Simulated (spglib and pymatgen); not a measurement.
```cif
data_C4Ni2Sc2
_chemical_formula_sum 'Sc2 Ni2 C4'
_space_group_name_H-M_alt 'P4/nmm :1'
_space_group_IT_number 129
_space_group_name_Hall 'P 4ab 2ab -1ab'
_cell_length_a 3.37339
_cell_length_b 3.37339
_cell_length_c 7.25256
_cell_angle_alpha 90.000
_cell_angle_beta 90.000
_cell_angle_gamma 90.000
loop_
_space_group_symop_operation_xyz
  'x, y, z'
  '-y+1/2, x+1/2, z'
  '-x, -y, z'
  'y+1/2, -x+1/2, z'
  'x+1/2, -y+1/2, -z'
  '-y, -x, -z'
  '-x+1/2, y+1/2, -z'
  'y, x, -z'
  '-x+1/2, -y+1/2, -z'
  'y, -x, -z'
  'x+1/2, y+1/2, -z'
  '-y, x, -z'
  '-x, y, z'
  'y+1/2, x+1/2, z'
  'x, -y, z'
  '-y+1/2, -x+1/2, z'
loop_
_atom_site_label
_atom_site_type_symbol
_atom_site_symmetry_multiplicity
_atom_site_Wyckoff_symbol
_atom_site_fract_x
_atom_site_fract_y
_atom_site_fract_z
_atom_site_occupancy
Sc1 Sc 2 c 0.50000 0.00000 0.34280 1
Ni1 Ni 2 a 0.00000 0.00000 0.00000 1
C1 C 2 c 0.00000 0.50000 0.16395 1
C2 C 2 c 0.00000 0.50000 0.35351 1
```

Task: What layers does a cut along (110) meet, and what is the surface unit cell?

Result: Surface mesh 4.771 Å × 7.253 Å, angle 90.0°, area 34.60 Å². The stacking repeats (up to a lateral shift) every 2.385 Å. Layers (atoms within 0.1 Å grouped), per mesh:

| layer | height (Å) | atoms | gap to next (Å) |
|---|---|---|---|
| 1 | 0.00 | C4 Sc2 | 1.19 |
| 2 | 1.19 | Ni2 | 1.19 |

Structure: Materials Project mp-1086667, relaxed with DFT. Analysis: spglib and pymatgen, 0.01 Å.
